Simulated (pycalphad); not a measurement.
# Phase fractions of Mn-7.241Cr (wt.%)

Source of the numbers: pycalphad with the COST 507 light-alloy database (1999); pressure 1 atm. The data set is of 1999 and partly superseded. Amounts are mole fractions of atoms. Diffusion is slow at the low end, where real alloys seldom reach equilibrium.

```tsv
T (K)	liquid	bcc	β-Mn	SIGMA	α-Mn
1360	-	1.000	-	-	-
1280	-	-	1.000	-	-
1160	-	-	0.967	0.033	-
1080	-	-	-	-	1.000
680	-	-	-	0.007	0.993
600	-	-	-	0.035	0.965
520	-	-	-	0.062	0.938
```

Database names, with the compositions (at.%) that they take in these runs: SIGMA: Mn 76-81 Cr 19-24.
